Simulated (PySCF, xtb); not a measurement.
C2H8O2Si, SMILES CCO[SiH2]O. The values are those of a single conformer.

Harmonic wavenumbers (cm⁻¹) from GFN2-xTB in xtb 6.7.1 at its own minimum, in rising order: 28, 84, 156, 208, 247, 312, 375, 561, 637, 741, 759, 775, 816, 829, 891, 1003, 1095, 1145, 1157, 1267, 1347, 1400, 1477, 1491, 1496, 2323, 2348, 2881, 2908, 3041, 3043, 3049, 3663.

Task: What does r2SCAN-D4/def2-SVP in PySCF give at its own minimum? (An estimate is asked for; the answer gives what the named calculation found.)

Result: 25, 83, 169, 256, 286, 327, 409, 642, 740, 783, 810, 837, 895, 940, 963, 983, 1116, 1139, 1168, 1300, 1369, 1411, 1452, 1473, 1499, 2248, 2252, 2981, 3032, 3040, 3144, 3145, 3880. Paired by order, the mean absolute difference is 52 cm⁻¹ and the zero-point energies are 62.3 and 64.0 kcal/mol.
